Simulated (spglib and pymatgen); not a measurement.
A powder of ErCo3B2 is hexagonal.

Simulated powder pattern, Cu Kα1, λ = 1.54056 Å (kinematic, ideal powder, no thermal factors, no anomalous dispersion; the 18 strongest lines at most, above 1 %, up to 2θ = 90°):

```csv
2θ (°),I/Imax (%)
20.70,36
36.25,16
36.80,100
42.11,83
47.80,57
56.75,6.2
62.54,9.2
65.21,2.9
65.57,36
66.64,3.9
73.47,15
74.48,4.1
76.96,15
78.29,25
80.73,2.4
88.49,16
89.46,4.0
```

Question: Index the lines and give the lattice centring and cell parameters.

Answer: Centring P, a = 4.9517 Å, b = 4.9517 Å, c = 2.9678 Å, α = 90.00°, β = 90.00°, γ = 120.00°. Lines: 20.70° (1 0 -1 0), 36.25° (1 1 -2 0), 36.80° (1 0 -1 1), 42.11° (2 0 -2 0), 47.80° (1 1 -2 1), 56.75° (2 1 -3 0), 62.54° (0002), 65.21° (3 0 -3 0), 65.57° (2 1 -3 1), 66.64° (1 0 -1 2), 73.47° (3 0 -3 1), 74.48° (1 1 -2 2), 76.96° (2 2 -4 0), 78.29° (2 0 -2 2), 80.73° (3 1 -4 0), 88.49° (3 1 -4 1), 89.46° (2 1 -3 2). The structure behind the pattern has space group P6/mmm (No. 191); the lines alone need not fix it.

Coordinates from mp-5353 of the Materials Project (computed, not measured). Analysis: spglib and pymatgen, 0.01 Å.
